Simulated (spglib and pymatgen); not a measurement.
```cif
data_Al8Cl32V4
_chemical_formula_sum 'Al8 V4 Cl32'
_space_group_name_H-M_alt 'C2/c'
_space_group_IT_number 15
_space_group_name_Hall '-C 2yc'
_cell_length_a 17.02640
_cell_length_b 7.99476
_cell_length_c 11.67031
_cell_angle_alpha 90.000
_cell_angle_beta 130.511
_cell_angle_gamma 90.000
loop_
_atom_site_label
_atom_site_type_symbol
_atom_site_symmetry_multiplicity
_atom_site_Wyckoff_symbol
_atom_site_fract_x
_atom_site_fract_y
_atom_site_fract_z
_atom_site_occupancy
Al1 Al 8 f 0.08520 0.24619 0.53259 1
V1 V 4 e 0.00000 0.00176 0.25000 1
Cl1 Cl 8 f 0.15650 0.53039 0.05132 1
Cl2 Cl 8 f 0.15540 0.02481 0.52299 1
Cl3 Cl 8 f 0.06962 0.22209 0.18481 1
Cl4 Cl 8 f 0.41499 0.27085 0.28212 1
```

Problem. Do the factor-group analysis of the Γ-point phonons.

Solution. Point group 2/m, 22 atoms in the primitive cell, 66 modes. Γ = 16Ag + 17Bg + 16Au + 17Bu. Acoustic: Au + 2Bu. IR active: 15Au + 15Bu. Raman active: 16Ag + 17Bg. Silent: none. (Labels as in phonopy's character tables, standard setting.)

Problem. State what symmetry allows for the dielectric, piezoelectric and elastic tensors.

Solution. 
```
Property                                                                                                    Result
------------------------  ----------------------------------------------------------------------------------------
Point group                                                                                                    2/m
Centre of inversion                                                                                            yes
Chiral (Sohncke) group                                                                                          no
Spontaneous polarisation                                                                                 forbidden
Dielectric tensor                                                       4 independent; non-zero ε11, ε22, ε33, ε13
Piezoelectric tensor                                                                                      all zero
Elastic tensor            13 independent; non-zero C11, C12, C13, C15, C22, C23, C25, C33, C35, C44, C46, C55, C66
```

(Cartesian frame: b along y, a along x; Voigt indices.)

The structure is the DFT-relaxed one (GGA, GGA+U or r2SCAN) of Materials Project entry mp-568443. (spglib and pymatgen; tolerance 0.01 Å.)
